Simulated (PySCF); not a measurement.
Gas-phase reaction: (CH3)2Si ⇌ SiH2 + C2H4

Energies from PySCF (xtb for GFN2), thermal terms from the rigid-rotor harmonic-oscillator model, ideal gas at 1 bar. † marks an energy on the PBE0/def2-TZVP geometry and frequencies; other levels use their own. MP2 and CCSD(T) freeze the core. All species are closed-shell singlets. No R ln 2 is added for the mirror-image form of (CH3)2Si. (CH3)2Si: computed as isolated molecules; such fragments, hydroxides, amides, oligomers or adducts are transient or little studied in the gas. MP2 isn't extrapolated to the basis-set limit; its ΔH°(298 K) is 173.9 kJ in def2-SVP and 188.0 kJ in def2-TZVPP. CCSD(T) isn't extrapolated to the basis-set limit; its ΔH°(298 K) is 153.8 kJ in def2-SVP and 170.3 kJ in def2-TZVPP. The harmonic model lacks anharmonicity and excited electronic states, which grow with temperature; levels with a mode under 35 cm⁻¹ are left out. Internal rotation in (CH3)2Si is treated as a harmonic vibration of one conformer, which makes the entropy rough.

ΔH° and ΔS° at 298 K: CCSD(T)/def2-SVP† 154 kJ, 129 J/K; GFN2-xTB 117 kJ, 120 J/K; HF/def2-TZVP† 135 kJ, 129 J/K; MP2/def2-TZVPP† 188 kJ, 129 J/K; PBE/def2-TZVP† 183 kJ, 129 J/K.

Question: With the heat capacities included, give log10 K (1 bar) at 600, 1000, 1200, 1800, 2500 K from CCSD(T)/def2-SVP†, GFN2-xTB, HF/def2-TZVP†, MP2/def2-TZVPP†, PBE/def2-TZVP†.

Answer: 
| T (K) | CCSD(T)/def2-SVP† | GFN2-xTB | HF/def2-TZVP† | MP2/def2-TZVPP† | PBE/def2-TZVP† |
|---|---|---|---|---|---|
| 600 | -6.7 | -4.0 | -5.0 | -9.7 | -9.3 |
| 1000 | -1.5 | 0.0 | -0.5 | -3.3 | -3.1 |
| 1200 | -0.3 | 1.0 | 0.6 | -1.8 | -1.5 |
| 1800 | 1.8 | 2.6 | 2.3 | 0.8 | 0.9 |
| 2500 | 2.8 | 3.4 | 3.2 | 2.1 | 2.2 |
